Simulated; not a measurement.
DFT, PBE, plane waves, the program's default PAW files: cubic fluorite HfO2, atoms displaced (Hf32O64), 96 atoms. Basis and mesh were picked for this test and aren't claimed converged.

```yaml
cell: 10.16, 10.16, 10.16 Å; 90, 90, 90°
distance_to_the_nearest_atom: 2.09 to 2.20 Å
task: single point
k mesh: 1×1×1
hamiltonian.xc: pbe
kind_of_files: paw
scf.occupations.method: fixed
output.forces: true
memory maximum (--max-ram): 200GiB
accuracy: medium (default)
basis.precision: auto (default)
basis.xc_grid: 2 (default)
scf.eigensolver.kind: auto (default)
scf.mixing.algorithm: auto (default)
scf.mixing.preconditioner: auto (default)
scf.convergence.dr2_threshold: 1e-06 (default)
scf.lower_state_search: light (default)
k-points after symmetry: 1
bands_at_the_start: 730
electrons: 1216
plane waves at Γ: 20377
cutoff (eV): 420
FFT grid: 72×72×72
symmetry_operations: 1
```

It runs on a single node (Arm Neoverse V2, 96 cores on 1 socket, no SMT, 1 L3 cache group).

Times are wall-clock medians of two to five runs, from launch to exit, with nothing else on the machine. Processes are pinned to neighbouring cores unless said otherwise. The times hold for this build (release build for Arm (Neoverse V2), one process with threads). Scratch files lie in a memory file system. The time of a restarted run leaves out the earlier run that it starts from.

First run (16 threads, checkpoint.density_extrapolation = not set, checkpoint.read = not set, earlier_run = none (default), checkpoint.write = not set):

```
── phase timings ───────────────────────
phase                  total
diag                  4.882s
density               0.218s
complement_search     0.197s
potential             0.189s
forces                0.171s
mixing                0.027s
xc_out                0.011s
paw_out               0.009s
energy                0.001s
energy_assemble       0.001s
fermi                 0.000s
hubbard               0.000s
efg                   0.000s
work_function         0.000s
charged_cell          0.000s
Σ                     5.706s
```

Second run:

```
── phase timings ───────────────────────
phase                  total
diag                  7.521s
potential             0.269s
density               0.250s
complement_search     0.226s
forces                0.171s
mixing                0.043s
xc_out                0.011s
paw_out               0.009s
energy                0.001s
energy_assemble       0.001s
fermi                 0.000s
hubbard               0.000s
efg                   0.000s
work_function         0.000s
charged_cell          0.000s
Σ                     8.503s
```

### Question
Both blocks come from the same system on the same machine. Which change was made from the first run to the second?
A. checkpoint.write = state
B. checkpoint.density_extrapolation = none, checkpoint.read = first.ck, earlier_run = first_atom_moved_ang=0.03 orbitals_saved=true
C. checkpoint.read = first.ck, earlier_run = first_atom_moved_ang=0 orbitals_saved=true scf.convergence.dr2_threshold=0.001
D. checkpoint.density_extrapolation = none, checkpoint.read = first.ck, earlier_run = first_atom_moved_ang=0.1 orbitals_saved=false

### Answer
B, checkpoint.density_extrapolation = none, checkpoint.read = first.ck, earlier_run = first_atom_moved_ang=0.03 orbitals_saved=true. The largest move is in band solves (diag): 4.9 s to 7.5 s. The band solves carry the change: the iterations make 11742 against 18607 applications of H to a band, at 0.42 against 0.4 ms of diag time each. As resolved by the program: residual threshold (eV) 1e-06 against 1e-07. The other changes gave 6.3 s (checkpoint.write = state), 4.5 s (checkpoint.read = first.ck, earlier_run = first_atom_moved_ang=0 orbitals_saved=true scf.convergence.dr2_threshold=0.001), 12 s (checkpoint.density_extrapolation = none, checkpoint.read = first.ck, earlier_run = first_atom_moved_ang=0.1 orbitals_saved=false), against 8.8 s here and 6.0 s at first.

Keys are those of the program.
